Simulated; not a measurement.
## Habitual settings against a tight run: MgAgF₃ (P1, 10 atoms in the cell)

Self-consistent single point.

```
CELL_PARAMETERS angstrom
      2.75754     1.59207     4.51643
     -2.75754     1.59207     4.51643
      0.00000    -3.18413     4.51643
ATOMIC_POSITIONS crystal
  Mg 0.01833 0.99831 0.99194
  Mg 0.49344 0.49954 0.51229
  Ag 0.25403 0.25032 0.24833
  Ag 0.76189 0.75687 0.75241
  F  0.81080 0.24513 0.70097
  F  0.18505 0.75820 0.30826
  F  0.66862 0.80908 0.25389
  F  0.31027 0.19473 0.75079
  F  0.25862 0.68206 0.80220
  F  0.73894 0.30575 0.17893
```

Method: LDA (PW92), default PAW files made with PBE (plane waves).

Base settings: basis.ecutwfc = 420 eV; kpoints.mp_grid.grid = 5 5 5; hamiltonian.xc = lda; hamiltonian.pseudopotentials = {kind: paw} (the program's default PAW files); scf.occupations.method = fixed.

Tight run (finer mesh or higher cutoff; not a proven limit): basis.ecutwfc: 420 eV → 590 eV; kpoints.mp_grid.grid: 5 5 5 → 7 7 7; scf.convergence.dr2_threshold: default (1e-07 eV) → 1e-09 eV. It gave top of the valence band (on the code's own zero) 6.52 eV; gap on the k-point mesh 1.85 eV; pressure -4.25 GPa; largest force (vector length) 1.081 eV/Å.

Quick runs, as changes from the base:
- A: the base itself
- B: basis.ecutwfc: 420 eV → 250 eV; kpoints.mp_grid.grid: 5 5 5 → 1 1 1; scf.occupations.method: fixed → fermi_dirac; scf.occupations.width: default → 0.2 eV; scf.convergence.dr2_threshold: default (1e-07 eV) → 0.0001 eV
- C: basis.ecutwfc: 420 eV → 250 eV; kpoints.mp_grid.grid: 5 5 5 → 6 6 6; scf.occupations.method: fixed → gaussian; scf.occupations.width: default → 0.136 eV
- D: basis.ecutwfc: 420 eV → 295 eV; kpoints.mp_grid.grid: 5 5 5 → 4 4 4; hamiltonian.xc: lda → pbesol; scf.occupations.method: fixed → methfessel_paxton; scf.occupations.width: default → 0.5 eV; scf.convergence.dr2_threshold: default (1e-07 eV) → 0.0001 eV [PBEsol]
- E: basis.ecutwfc: 420 eV → 250 eV; kpoints.mp_grid.grid: 5 5 5 → 3 3 3; kpoints.mp_grid.shift: default → 0.5 0.5 0.5

Energies are extrapolated to zero smearing width, which holds to low order in the width alone.

Dashes: gap of B, D, left out as unsure on this mesh or at this smearing; energy of D, another energy zero.

Gaps are read on each run's own mesh, which may miss the band edges.

† marks runs with another functional, U, potentials or spin treatment: their distance from the tight run is not a convergence error alone.

The count of work is k-points × plane waves × bands × iterations; it is no time. 

Pressures in the table are the program's without its Pulay estimate, at a fixed set of plane waves; the tight run's value above holds the estimate.

The starting cell comes from a database of computed structures (which also holds hypothetical and non-ambient phases and stackings), without a prior relaxation at this level. Its atoms were displaced at random from the sites of space group no. 167. In the base run, with a pressure of about -4 GPa the cell is away from its equilibrium volume at this level. In the base run, forces exceed 1 eV/Å.

| run | energy less tight (meV/atom) | pressure less tight (GPa) | largest miss in a force vector (eV/Å) | gap on the mesh less tight (eV) | count of work / tight |
|---|---|---|---|---|---|
| A | 4.8 | -0.84 | 0.002 | 0.015 | 0.17 |
| B | 2175.0 | -146.88 | 0.795 | – | 0.0010 |
| C | 2127.5 | -142.81 | 0.264 | 0.056 | 0.14 |
| D† | – | -37.99 | 0.103 | – | 0.046 |
| E | 2136.0 | -143.29 | 0.267 | 0.522 | 0.018 |

Among the runs at the tight run's level, the energy misses run from 4.8 to 2175.0 meV/atom.

Left out of this page: 1 run of the series outside the window shown, repeating another row's setting, or not comparable.

Keys are those of the program.
